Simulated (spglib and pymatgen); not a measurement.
Space group R-3c, hexagonal axes (No. 167); a = b = 5.5506 Å, c = 13.2518 Å, α = β = 90.00°, γ = 120.00°

| atom | site | symmetry | x | y | z |
|---|---|---|---|---|---|
| La | 6a | 32 | 0.0000 | 0.0000 | 0.2500 |
| Cr | 6b | -3. | 0.0000 | 0.0000 | 0.0000 |
| O | 18e | .2 | 0.5662 | 0.5662 | 0.2500 |

### Question
List all atoms of the conventional cell.

### Answer
30 atoms, in fractional coordinates:

```tsv
atom	x	y	z
La	0.0000	0.0000	0.2500
La	0.0000	0.0000	0.7500
La	0.3333	0.6667	0.4167
La	0.3333	0.6667	0.9167
La	0.6667	0.3333	0.0833
La	0.6667	0.3333	0.5833
Cr	0.0000	0.0000	0.0000
Cr	0.0000	0.0000	0.5000
Cr	0.3333	0.6667	0.1667
Cr	0.3333	0.6667	0.6667
Cr	0.6667	0.3333	0.3333
Cr	0.6667	0.3333	0.8333
O	0.0000	0.4338	0.2500
O	0.0000	0.5662	0.7500
O	0.1005	0.3333	0.5833
O	0.1005	0.7671	0.0833
O	0.2329	0.3333	0.0833
O	0.2329	0.8995	0.5833
O	0.3333	0.1005	0.9167
O	0.3333	0.2329	0.4167
O	0.4338	0.0000	0.2500
O	0.4338	0.4338	0.7500
O	0.5662	0.0000	0.7500
O	0.5662	0.5662	0.2500
O	0.6667	0.7671	0.5833
O	0.6667	0.8995	0.0833
O	0.7671	0.1005	0.4167
O	0.7671	0.6667	0.9167
O	0.8995	0.2329	0.9167
O	0.8995	0.6667	0.4167
```

Coordinates from mp-19357 of the Materials Project (computed, not measured). (spglib and pymatgen; tolerance 0.01 Å.)
